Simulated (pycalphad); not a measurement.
All values are pycalphad results on the COST 507 light-alloy database (1999) (1 atm), not direct measurements. No gas phase is included, though pure Mg would boil below 1227 °C. These are 1990s assessments: newer ones move some temperatures and phases. Diffusion is slow at the low end, where real alloys seldom reach equilibrium.

Q: How does the equilibrium phase assembly of Cu-21.82Mg (at.%) change on cooling from 1227 °C to 107 °C?

A: 
| T (°C) | phases above | phases below |
|---|---|---|
| 736.1 | liquid | LAVES_C15 + liquid |
| 725.5 | LAVES_C15 + liquid | fcc + LAVES_C15 |
Changes were sought between steps of 40 K, so a narrower field can be missed.

Database names, with the compositions (at.%) that they take in these runs: LAVES_C15: Cu 67-69 Mg 31-33.
